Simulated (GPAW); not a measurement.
**A computed optical spectrum**

Method: GPAW, LDA, RPA, without spin-orbit coupling, line width 0.2 eV (Lorentzian); metals get a typed carrier damping. The response is along the first axis of the cell.

```tsv
E (eV)	Im ε
0.00	0.00
0.25	0.01
0.50	0.01
0.75	0.02
1.00	0.02
1.25	0.03
1.50	0.04
1.75	0.05
2.00	0.06
2.25	0.08
2.50	0.10
2.75	0.14
3.00	0.22
3.25	0.42
3.50	0.78
3.75	1.05
4.00	1.43
4.25	1.59
4.50	1.83
4.75	1.91
5.00	2.09
5.25	2.20
5.50	2.38
5.75	2.44
6.00	2.56
6.25	2.69
6.50	2.74
6.75	2.93
7.00	3.07
7.25	3.37
7.50	3.40
7.75	3.39
8.00	3.34
8.25	2.93
8.50	2.77
8.75	2.89
9.00	3.51
9.25	4.41
9.50	4.35
9.75	3.80
10.00	3.39
10.25	3.23
10.50	3.02
10.75	2.65
11.00	2.42
11.25	2.15
11.50	1.87
11.75	1.64
12.00	1.38
```

Question: Which of these systems gave the spectrum?
A. SrO (Fm-3m)
B. MgTe (P6_3mc)
C. SrCl2 (Fm-3m)

Answer: A. SrO (Fm-3m): ε∞ = 3.77 along the first axis, strongest peak along the first axis at 9.35 eV. The others: SrCl2 (Fm-3m), ε∞ = 2.88 along the first axis, strongest peak along the first axis at 7.37 eV; MgTe (P6_3mc), ε∞ = 5.22 along the first axis, strongest peak along the first axis at 4.46 eV.

Wall times in the study that this comes from, which may hold more runs than are used here (GPAW, LDA), on shared hosts:

| run | formula | atoms | k-mesh | cutoff | local-field cutoff | hardware | wall time |
| --- | --- | --- | --- | --- | --- | --- | --- |
| SCF | SrO | 2 | 8×8×8 | 400 eV | – | 1 thread of Arm Neoverse V1 | 5.5 s |
| states at fixed density | SrO | 2 | 16×16×16 | 400 eV | – | 1 thread of Arm Neoverse V1 | 64 s |
| dielectric function | SrO | 2 | 16×16×16 | 400 eV | 30 eV | 1 thread of Arm Neoverse V1 | 12 s |
| states at fixed density | SrO | 2 | 8×8×8 | 400 eV | – | 1 thread of Arm Neoverse V1 | 13 s |
| SCF | SrCl2 | 3 | 6×6×6 | 500 eV | – | 1 thread of Intel Xeon Platinum 8488C (Sapphire Rapids) | 7.4 s |
| states at fixed density | SrCl2 | 3 | 8×8×8 | 500 eV | – | 1 thread of Intel Xeon Platinum 8488C (Sapphire Rapids) | 72 s |
| dielectric function | SrCl2 | 3 | 8×8×8 | 500 eV | 30 eV | 1 thread of Intel Xeon Platinum 8488C (Sapphire Rapids) | 13 s |
| SCF | MgTe | 4 | 6×6×3 | 400 eV | – | 1 thread of Arm Neoverse V1 | 17 s |
| states at fixed density | MgTe | 4 | 12×12×6 | 400 eV | – | 1 thread of Arm Neoverse V1 | 13 min |
| dielectric function | MgTe | 4 | 12×12×6 | 400 eV | 30 eV | 1 thread of Arm Neoverse V1 | 75 s |
| states and momentum matrix elements | MgTe | 4 | 6×6×4 | 400 eV | – | 1 thread of Arm Neoverse V1 | 2.5 min |
| states at fixed density | MgTe | 4 | 6×6×6 | 400 eV | – | 1 thread of Arm Neoverse V1 | 4.5 min |

Each time is that of one step. Some steps read the files of earlier runs, which need not all be listed here.

[Logs are printed without paths, hosts, clocks, repeated set-up lines and the standing remarks that a program may print on its own settings, such as how far it seeks lower states.]
